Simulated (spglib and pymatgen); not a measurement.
Space group Pm-3m (No. 221); a = 3.6238 Å, b = 3.6238 Å, c = 3.6238 Å, α = 90.00°, β = 90.00°, γ = 90.00°

```
atom  site  symmetry       x       y       z
----  ----  --------  ------  ------  ------
Sm      1a      m-3m  0.0000  0.0000  0.0000
Zn      1b      m-3m  0.5000  0.5000  0.5000
```

Question: Do the factor-group analysis of the Γ-point phonons.

Answer: Point group m-3m, 2 atoms in the primitive cell, 6 modes. Γ = 2T1u. Acoustic: T1u. IR active: T1u. Raman active: none. Silent: none. (Labels as in phonopy's character tables, standard setting.)

Structure: Materials Project mp-2165, relaxed with DFT. (spglib and pymatgen; tolerance 0.01 Å.)
